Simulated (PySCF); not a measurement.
Gas-phase reaction: 3 GeCl₃ + C ⇌ 3 GeCl₂ + CCl₃

Method: PySCF energies (xtb for GFN2) plus ideal-gas RRHO corrections (1 bar). † marks an energy on the PBE0/def2-TZVP geometry and frequencies; other levels use their own. Open shells (unrestricted): GeCl₃ (multiplicity 2), C (multiplicity 3, electronic degeneracy 9), CCl₃ (multiplicity 2); the rest are closed-shell singlets. GFN2 has no spin-polarisation term. Spin-orbit splitting is ignored; it lowers the true energy and changes the entropy of C. B3LYP is the form with VWN-RPA correlation. Ge: all electrons, no relativistic terms. GeCl₃: computed as isolated molecules; such fragments, hydroxides, amides, oligomers or adducts are transient or little studied in the gas. The harmonic model lacks anharmonicity and excited electronic states, which grow with temperature; levels with a mode under 35 cm⁻¹ are left out.

ΔH° and ΔS° at 298 K: B3LYP/def2-TZVP† -439 kJ, 22 J/K; BLYP/def2-TZVP† -476 kJ, 22 J/K; GFN2-xTB -752 kJ, -5 J/K.

### Question
With the heat capacities included, give log10 K (1 bar) at 500, 800, 1200, 1600, 1800 K from B3LYP/def2-TZVP†, BLYP/def2-TZVP†, GFN2-xTB.

### Answer
```
T (K)  B3LYP/def2-TZVP†  BLYP/def2-TZVP†  GFN2-xTB
-----  ----------------  ---------------  --------
500                46.9             50.7      78.2
800                29.4             31.8      48.5
1200               19.6             21.2      31.8
1600               14.6             15.9      23.4
1800               13.0             14.0      20.6
```
